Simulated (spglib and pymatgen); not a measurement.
**LuSe structure problem**

LuSe has the cubic space group Fm-3m (No. 225), the rock salt structure, Pearson symbol cF8. Conventional cell: a = 5.595 Å, b = 5.595 Å, c = 5.595 Å, α = 90.00°, β = 90.00°, γ = 90.00°. Lu on 4a is coordinated by 6 Se at 2.797 Å (octahedral). Se on 4b has 6 Lu at 2.797 Å (octahedral). (Neighbours: up to the widest gap in distance over summed covalent radii, below 1.35, at either atom; cation-cation contacts left out.)

Compute the powder pattern for Cu Kα1 radiation (λ = 1.54056 Å).

Simulated powder pattern, Cu Kα1, λ = 1.54056 Å (kinematic, ideal powder, no thermal factors, no anomalous dispersion; the 30 strongest lines at most, above 1 %, up to 2θ = 90°):

```json
[
 {"2θ (°)": "27.59", "d (Å)": "3.230", "I/Imax (%)": "27", "hkl": "(111)"},
 {"2θ (°)": "31.97", "d (Å)": "2.797", "I/Imax (%)": "100", "hkl": "(200)"},
 {"2θ (°)": "45.84", "d (Å)": "1.978", "I/Imax (%)": "75", "hkl": "(220)"},
 {"2θ (°)": "54.34", "d (Å)": "1.687", "I/Imax (%)": "14", "hkl": "(311)"},
 {"2θ (°)": "56.97", "d (Å)": "1.615", "I/Imax (%)": "26", "hkl": "(222)"},
 {"2θ (°)": "66.84", "d (Å)": "1.399", "I/Imax (%)": "12", "hkl": "(400)"},
 {"2θ (°)": "73.76", "d (Å)": "1.283", "I/Imax (%)": "5.8", "hkl": "(331)"},
 {"2θ (°)": "76.01", "d (Å)": "1.251", "I/Imax (%)": "34", "hkl": "(420)"},
 {"2θ (°)": "84.83", "d (Å)": "1.142", "I/Imax (%)": "26", "hkl": "(422)"}
]
```

Structure: Materials Project mp-414, relaxed with DFT. Worked out with spglib and pymatgen to 0.01 Å.
